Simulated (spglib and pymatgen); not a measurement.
```cif
data_Co64Ge28Ta24
_chemical_formula_sum 'Ta24 Co64 Ge28'
_space_group_name_H-M_alt 'Fm-3m'
_space_group_IT_number 225
_space_group_name_Hall '-F 4 2 3'
_cell_length_a 11.27951
_cell_length_b 11.27951
_cell_length_c 11.27951
_cell_angle_alpha 90.000
_cell_angle_beta 90.000
_cell_angle_gamma 90.000
loop_
_atom_site_label
_atom_site_type_symbol
_atom_site_symmetry_multiplicity
_atom_site_Wyckoff_symbol
_atom_site_fract_x
_atom_site_fract_y
_atom_site_fract_z
_atom_site_occupancy
Ta1 Ta 24 e 0.00000 0.00000 0.29830 1
Co1 Co 32 f 0.11944 0.11944 0.11944 1
Co2 Co 32 f 0.33374 0.33374 0.33374 1
Ge1 Ge 24 d 0.00000 0.25000 0.25000 1
Ge2 Ge 4 a 0.00000 0.00000 0.00000 1
```

Question: Do the factor-group analysis of the Γ-point phonons.

Answer: Point group m-3m, 29 atoms in the primitive cell, 87 modes. Γ = 3A1g + 3Eg + 3T1g + 5T2g + 3A2u + 3Eu + 10T1u + 5T2u. Acoustic: T1u. IR active: 9T1u. Raman active: 3A1g + 3Eg + 5T2g. Silent: 3T1g + 3A2u + 3Eu + 5T2u. (Labels as in phonopy's character tables, standard setting.)

Question: Can this crystal be polar, piezoelectric or chiral, and how many independent tensor components has it?

Answer: 
```
Quantity                                                                                Value
------------------------  -------------------------------------------------------------------
Point group                                                                              m-3m
Centre of inversion                                                                       yes
Chiral (Sohncke) group                                                                     no
Spontaneous polarisation                                                            forbidden
Dielectric tensor                                       1 independent; non-zero ε11, ε22, ε33
Piezoelectric tensor                                                                 all zero
Elastic tensor            3 independent; non-zero C11, C12, C13, C22, C23, C33, C44, C55, C66
```

(Cartesian frame: a along x, b in the xy plane; Voigt indices.)

Coordinates from mp-672652 of the Materials Project (computed, not measured). By spglib and pymatgen, symprec 0.01 Å.
